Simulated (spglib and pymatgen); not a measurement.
Simulated powder pattern, Cu Kα, λ = 1.54184 Å (kinematic, ideal powder, no thermal factors, no anomalous dispersion; the 14 strongest lines at most, above 1 %, up to 2θ = 90°):

```tsv
2θ (°)	I/Imax (%)
13.70	100
19.28	62
19.56	31
22.85	85
27.60	54
30.76	52
31.12	19
34.06	18
34.22	24
44.52	15
46.67	17
50.59	19
53.30	14
53.42	16
```

Task: Pick the candidate that matches the pattern.
(A) MgSn(SO4)3, R3c, hexagonal axes (No. 161), a = b = 8.7010 Å, c = 22.4604 Å, α = β = 90.00°, γ = 120.00°
(B) CaSn(SO4)3, R3c, hexagonal axes (No. 161), a = b = 9.0762 Å, c = 22.7125 Å, α = β = 90.00°, γ = 120.00°
(C) CaHf(SO4)3, R3c, hexagonal axes (No. 161), a = b = 9.1151 Å, c = 22.9516 Å, α = β = 90.00°, γ = 120.00°
(D) CaMg2(SO4)3, P6₃/m (No. 176), a = b = 8.4696 Å, c = 7.4472 Å, α = β = 90.00°, γ = 120.00°

Result: B, CaSn(SO4)3, R3c, hexagonal axes (No. 161), a = b = 9.0762 Å, c = 22.7125 Å, α = β = 90.00°, γ = 120.00°

Other candidates: CaMg2(SO4)3, DFT-relaxed, Materials Project mp-554094; MgSn(SO4)3, DFT-relaxed, Materials Project mp-2713729; CaHf(SO4)3, DFT-relaxed, Materials Project mp-2713912.

Structure: Materials Project mp-2713880, relaxed with DFT. Analysis: spglib and pymatgen, 0.01 Å.
